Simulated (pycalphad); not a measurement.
An equivalent pycalphad script:

```python
from pycalphad import Database, equilibrium, calculate, variables as v
import numpy as np
db = Database('COST507.tdb')
comps = ['MG', 'AL', 'CU', 'VA']
phases = ['ALCU_DELTA', 'ALCU_EPSILON', 'ALCU_ETA', 'ALCU_PRIME', 'ALCU_THETA', 'ALCU_ZETA', 'ALMG_BETA', 'ALMG_EPS', 'ALMG_GAMMA', 'BCC_A2', 'CUMG2', 'FCC_A1', 'GAMMA_D83', 'GAMMA_H', 'HCP_A3', 'LAVES_C15', 'LAVES_C36', 'LIQUID', 'QPHASE', 'SPHASE', 'TAU', 'VPHASE']
eq = equilibrium(db, comps, phases, {v.X('AL'): 0.0204, v.X('CU'): 0.0025, v.T: np.arange(1050, 349, -20), v.P: 101325, v.N: 1}, output=['HM', 'SM'])
```

All values are pycalphad results on the COST 507 light-alloy database (1999) (1 atm), not direct measurements. The database dates from 1999; later assessments differ in places, in temperatures and in the compounds included. Phase fractions are per mole of atoms. Kinetics are ignored, which matters at the lower temperatures.

Results at three of the temperatures:

```
T = 950.00 K, P = 101325 Pa, N = 1 mol of atoms
G = -44268 J/mol, H = 26894 J/mol, S = 74.91 J/(mol K)  (SER reference)
chemical potentials (J/mol): Mg -43534, Al -71135, Cu -111662
phase             fraction      x(Mg)      x(Al)      x(Cu)
LIQUID              1.0000     0.9771     0.0204     0.0025
```

```
T = 510.00 K, P = 101325 Pa, N = 1 mol of atoms
G = -18585 J/mol, H = 5488 J/mol, S = 47.20 J/(mol K)  (SER reference)
chemical potentials (J/mol): Mg -18312, Al -25785, Cu -66198
phase             fraction      x(Mg)      x(Al)      x(Cu)
HCP_A3              0.9867     0.9852     0.0148   7.59e-08
QPHASE              0.0133     0.3750     0.4375     0.1875
```

```
T = 470.00 K, P = 101325 Pa, N = 1 mol of atoms
G = -16740 J/mol, H = 4406 J/mol, S = 44.99 J/(mol K)  (SER reference)
chemical potentials (J/mol): Mg -16485, Al -22669, Cu -68069
phase             fraction      x(Mg)      x(Al)      x(Cu)
HCP_A3              0.9867     0.9852     0.0148   7.09e-09
QPHASE              0.0133     0.3750     0.4375     0.1875
```

Changes of the phase set, refined by bisection:

| T (K) | phases above | phases below |
|---|---|---|
| 909.4 | LIQUID | HCP_A3 + LIQUID |
| 797.2 | HCP_A3 + LIQUID | HCP_A3 + LAVES_C15 + LIQUID |
| 796.4 | HCP_A3 + LAVES_C15 + LIQUID | HCP_A3 + LAVES_C15 |
| 713.2 | HCP_A3 + LAVES_C15 | HCP_A3 + LAVES_C15 + LAVES_C36 |
| 711.2 | HCP_A3 + LAVES_C15 + LAVES_C36 | HCP_A3 + LAVES_C36 |
| 572.1 | HCP_A3 + LAVES_C36 | HCP_A3 + LAVES_C36 + QPHASE |
| 556.1 | HCP_A3 + LAVES_C36 + QPHASE | HCP_A3 + QPHASE |
| 445.4 | HCP_A3 + QPHASE | HCP_A3 + QPHASE + TAU |
| 422.6 | HCP_A3 + QPHASE + TAU | HCP_A3 + TAU |
| 363.0 | HCP_A3 + TAU | ALMG_GAMMA + HCP_A3 + TAU |

Database names, with the compositions (at.%) that they take in these runs: LAVES_C15: Cu 37 Mg 33 Al 28; LAVES_C36: Al 33-36 Mg 33 Cu 30-33; QPHASE: Al 44 Mg 37 Cu 19; TAU: Al 48-50 Mg 40 Cu 10-12; ALMG_GAMMA: Mg 59 Al 41. HCP_A3 is hcp.
